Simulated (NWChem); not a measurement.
|  | SMILES | formula | geometry optimised at |
|---|---|---|---|
| A | CB(Cl)[SiH3] | CH6BClSi | PBE-D3(BJ)/def2-SVP |
| B | FB([SeH])OC | CH4BFOSe | PBE0/def2-SVP |
| C | O[SiH](CC)F | C2H7FOSi | PBE0/def2-SVP |
| D | [NH2][Mg][OH] | MgNH3O | PBE0/def2-SVP |

Rank by dipole moment, lowest first, as NWChem gives it at LDA (Slater exchange, VWN5)/def2-SVP. Flexible species stand in one conformer each, which need not be the lowest.

D (0.44 D), A (1.31 D), B (1.62 D), C (3.11 D)
